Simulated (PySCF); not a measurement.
Br3Si, SMILES [Si](Br)(Br)Br, multiplicity 2.

Geometry: PBE0-D3(BJ)/def2-SVP. The isomer is the one that the SMILES or the coordinates give; other isomers of the formula were not compared.

Computed with SMD-B3LYP/6-31G* (PySCF).

Solvation free energies are E(SMD) − E(gas) at the gas-phase geometry, for 1 M in both phases. Bromine has the revised SMD18 radius of 2.60 Å. In vacuum the dipole moment is 0.59 D.

Problem. Rank water, tetrahydrofuran, toluene by solvation free energy, most negative first.

Solution. toluene (-6.2 kcal/mol), tetrahydrofuran (-5.6 kcal/mol), water (-1.9 kcal/mol)
